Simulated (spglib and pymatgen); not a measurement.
A powder of NaLaMgWO₆ is tetragonal.

Simulated powder pattern, Cu Kα, λ = 1.54184 Å (kinematic, ideal powder, no thermal factors, no anomalous dispersion; the 18 strongest lines at most, above 1 %, up to 2θ = 90°):

```
2θ (°)  I/Imax (%)
------  ----------
11.03           33
19.32           77
25.07           23
31.75          100
31.94           49
37.27           14
37.60           28
45.23           17
45.80           35
49.88           12
56.43           21
56.80           40
66.33           20
66.78           10
74.99          8.7
75.84          8.8
75.94          8.8
84.34           10
```

What lattice and cell parameters give these lines?

Centring P, a = b = 5.6035 Å, c = 8.0198 Å, α = β = γ = 90.00°. Lines: 11.03° (001), 19.32° (101), 25.07° (111), 31.75° (112), 31.94° (200), 37.27° (103), 37.60° (211), 45.23° (004), 45.80° (220), 49.88° (213), 56.43° (204), 56.80° (312), 66.33° (224), 66.78° (400), 74.99° (116), 75.84° (332), 75.94° (420), 84.34° (404). The structure behind the pattern has space group P4/nmm, origin choice 1 (No. 129); the lines alone need not fix it.

The structure is the DFT-relaxed one (GGA, GGA+U or r2SCAN) of Materials Project entry mp-556619. Analysis: spglib and pymatgen, 0.01 Å.
